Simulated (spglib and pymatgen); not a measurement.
## LaMg$_{4}$Cu structure problem

A powder of LaMg4Cu is hexagonal.

Simulated powder pattern, Co Kα, λ = 1.79026 Å (kinematic, ideal powder, no thermal factors, no anomalous dispersion; the 18 strongest lines at most, above 1 %, up to 2θ = 90°):

| 2θ (°) | I/Imax (%) |
|---|---|
| 19.89 | 52 |
| 23.00 | 30 |
| 23.06 | 60 |
| 30.59 | 21 |
| 30.63 | 49 |
| 32.80 | 43 |
| 34.80 | 36 |
| 38.65 | 100 |
| 42.13 | 77 |
| 42.17 | 95 |
| 47.03 | 27 |
| 47.13 | 39 |
| 48.57 | 26 |
| 64.96 | 18 |
| 65.04 | 43 |
| 68.68 | 27 |
| 77.00 | 16 |
| 81.67 | 18 |

Task: Index the lines and give the lattice centring and cell parameters.

Result: Centring P, a = 10.368 Å, b = 10.368 Å, c = 4.478 Å, α = 90.00°, β = 90.00°, γ = 120.00°. Lines: 19.89° (1 1 -2 0), 23.00° (2 0 -2 0), 23.06° (0001), 30.59° (2 1 -3 0), 30.63° (1 1 -2 1), 32.80° (2 0 -2 1), 34.80° (3 0 -3 0), 38.65° (2 1 -3 1), 42.13° (3 1 -4 0), 42.17° (3 0 -3 1), 47.03° (2 2 -4 1), 47.13° (0002), 48.57° (3 1 -4 1), 64.96° (5 0 -5 1), 65.04° (3 1 -4 2), 68.68° (4 2 -6 1), 77.00° (5 2 -7 0), 81.67° (5 2 -7 1). The structure behind the pattern has space group P-62m (No. 189); the lines alone need not fix it.

The structure is the DFT-relaxed one (GGA, GGA+U or r2SCAN) of Materials Project entry mp-567932. Worked out with spglib and pymatgen to 0.01 Å.
